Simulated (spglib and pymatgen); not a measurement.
Space group Fm-3m (No. 225); a = 9.1227 Å, b = 9.1227 Å, c = 9.1227 Å, α = 90.00°, β = 90.00°, γ = 90.00°

```
atom  site  symmetry       x       y       z
----  ----  --------  ------  ------  ------
Rb      8c      -43m  0.2500  0.2500  0.2500
Na      4b      m-3m  0.5000  0.5000  0.5000
Sm      4a      m-3m  0.0000  0.0000  0.0000
F      24e      4m.m  0.0000  0.0000  0.2461
```

Question: What layers does a cut along (110) meet, and what is the surface unit cell?

Answer: Surface mesh 6.451 Å × 9.123 Å, angle 90.0°, area 58.85 Å². The stacking repeats (up to a lateral shift) every 3.225 Å. Layers (atoms within 0.1 Å grouped), per mesh:

| layer | height (Å) | atoms | formal charge | gap to next (Å) |
|---|---|---|---|---|
| 1 | 0.00 | Rb2 F2 Na Sm | +4 | 1.61 |
| 2 | 1.61 | F4 | -4 | 1.61 |

With formal charges Rb +1, Na +1, Sm +3, F -1: every repeat unit of whole layers carries a dipole, Tasker type III (polar); the ideal cut needs charge compensation.

Structure: Materials Project mp-1206690, relaxed with DFT. (spglib and pymatgen; tolerance 0.01 Å.)
